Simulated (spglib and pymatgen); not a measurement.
## Zr$_{2}$CoNi structure problem

The cell below is in an arbitrary setting: basis, origin, orientation and order of atoms are not standard.

```xyz
8
Lattice="-6.0789 -4.8573 7.2608 3.6971 0.9128 1.4279 2.5956 3.7978 2.4356" Properties=species:S:1:pos:R:3 pbc="T T T"
Co    -2.2559    -2.4669     8.0139
Co     2.0814     1.8606     5.6014
Ni     1.5715     1.2667     1.5092
Ni    -0.1701     0.7369     6.3574
Zr    -0.8347    -0.3636     8.7815
Zr    -1.6049    -1.3888     5.6391
Zr     0.9070     0.1662     3.9333
Zr     2.7324     2.9387     3.2266
```

Problem. Determine the space group and list the independent atoms.

Solution. Orthorhombic, point group mm2, Pearson symbol oS8; the primitive cell holds 4 atoms. Sites, in one of the equivalent choices of origin:

Space group Amm2 (No. 38); a = 4.067 Å, b = 3.248 Å, c = 9.835 Å, α = 90.00°, β = 90.00°, γ = 90.00°

| atom | site | symmetry | x | y | z |
|---|---|---|---|---|---|
| Zr | 2a | mm2 | 0.0000 | 0.0000 | 0.8593 |
| Zr | 2b | mm2 | 0.5000 | 0.5000 | 0.6378 |
| Co | 2a | mm2 | 0.0000 | 0.0000 | 0.5860 |
| Ni | 2b | mm2 | 0.5000 | 0.5000 | 0.9168 |

Coordinates from mp-1215600 of the Materials Project (computed, not measured). Analysis: spglib and pymatgen, 0.01 Å.
